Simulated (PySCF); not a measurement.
Gas-phase reaction: 3 ethylsilane + 3 H3SiCCH → 6 C2H4 + 2 c-Si3H6

Computed with PySCF (xtb for GFN2) and rigid-rotor harmonic-oscillator thermochemistry at 1 bar. † marks an energy on the PBE0/def2-TZVP geometry and frequencies; other levels use their own. CCSD(T) freezes the core. All species are closed-shell singlets. c-Si3H6: computed as isolated molecules; such fragments, hydroxides, amides, oligomers or adducts are transient or little studied in the gas. CCSD(T) isn't extrapolated to the basis-set limit.

GFN2-xTB gives ΔH°(298 K) = 617 kJ.

Problem. What do CCSD(T)/def2-SVP†, LDA/def2-TZVP†, CCSD(T)/def2-TZVPP† give?

Solution. CCSD(T)/def2-SVP†: 231 kJ; LDA/def2-TZVP†: 173 kJ; CCSD(T)/def2-TZVPP†: 246 kJ. For scale, ΔH°(298 K) is 617 kJ at this level, 258 kJ at ωB97M-V/def2-TZVP†, and runs from 131 to 617 kJ over the 20 levels computed († marks an energy on the PBE0/def2-TZVP geometry).
